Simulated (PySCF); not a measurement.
H$_{4}$O$_{4}$Zr, charge -1, doublet, geometry from GFN2-xTB (such geometries of metal compounds can be far from the true shape) (the multiplicity is a formal guess) (all electrons, no relativity) (in this run its highest filled SCF level lies above zero, so its values depend strongly on the basis, on diffuse functions most of all). Base run: PBE/3-21G in PySCF.

Input for PySCF:
```python
from pyscf import gto, scf, dft

mol = gto.Mole()
mol.atom = '''
    Zr   -0.000000    0.000000    0.000000
    O     1.838479    0.161389   -0.692700
    H     2.161557    0.979984   -0.272830
    O     0.506176    0.275696    1.885116
    H     1.248839   -0.344226    2.007248
    O    -1.091561    1.084110   -1.232511
    H    -1.298398    0.459349   -1.951997
    O    -1.253094   -1.521195    0.040095
    H    -2.111997   -1.095107    0.217580
'''
mol.basis = '3-21g'
mol.charge = -1
mol.spin = 1
mol.verbose = 4
mol.build()

mf = dft.UKS(mol)
mf.xc = 'pbe'
mf.kernel()
```

Variants of this job, named by their change:

```json
[
 {"change": "base", "ΔE vs base (mEh)": "0.000", "grid points": "117952", "electrons on the grid": "77.00002"},
 {"change": "grids.level = 4", "ΔE vs base (mEh)": "0.004", "grid points": "208736", "electrons on the grid": "77.00000"},
 {"change": "grids.atom_grid = (30, 110)", "ΔE vs base (mEh)": "111.3", "grid points": "22104", "electrons on the grid": "76.99394"},
 {"change": "grids.prune = dft.gen_grid.treutler_prune", "ΔE vs base (mEh)": "0.000", "grid points": "104672", "electrons on the grid": "77.00001"},
 {"change": "grids.atom_grid = (75, 302)", "ΔE vs base (mEh)": "-0.015", "grid points": "129152", "electrons on the grid": "77.00001"},
 {"change": "grids.radi_method = gauss_chebyshev", "ΔE vs base (mEh)": "0.000", "grid points": "114656", "electrons on the grid": "77.00002"},
 {"change": "grids.radi_method = delley", "ΔE vs base (mEh)": "0.004", "grid points": "123440", "electrons on the grid": "77.00003"},
 {"change": "grids.atom_grid = (50, 194)", "ΔE vs base (mEh)": "0.131", "grid points": "58696", "electrons on the grid": "77.00024"},
 {"change": "grids.radi_method = mura_knowles", "ΔE vs base (mEh)": "0.001", "grid points": "110872", "electrons on the grid": "77.00002"},
 {"change": "grids.atom_grid = (150, 974)", "ΔE vs base (mEh)": "0.003", "grid points": "716064", "electrons on the grid": "77.00000"},
 {"change": "grids.level = 2", "ΔE vs base (mEh)": "-0.015", "grid points": "80728", "electrons on the grid": "77.00001"}
]
```

Open shells are given as the SCF converged; they aren't shown to be the lowest states, and a large step between rows can be another state.
